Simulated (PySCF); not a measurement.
C2HF4, SMILES F[C](C(F)F)F (connectivity only; charge and spin as stated), charge +1, multiplicity 1.

Geometry optimised at B3LYP-D3(BJ)/def2-SVP. The multiplicity is an assumed one; other spin states were not compared. The isomer is the one that the SMILES or the coordinates give; other isomers of the formula were not compared. One conformer was computed; it need not be the lowest.

The numbers are results of PBE/def2-TZVP run with PySCF, not measurements.

The molecule is in vacuum.

Computed frontier levels, gap, dipole moment and polarisability:
```
Quantity                                                          Result
------------------------------------------------  ----------------------
highest occupied level                                         -15.15 eV
lowest empty level                                             -11.85 eV
orbital gap                                                      3.30 eV
dipole moment about the centre of nuclear charge                  2.92 D
mean static polarisability                          25.6 bohr³ (3.80 Å³)
polarisability, principal values                  20.3, 28.1, 28.6 bohr³
```
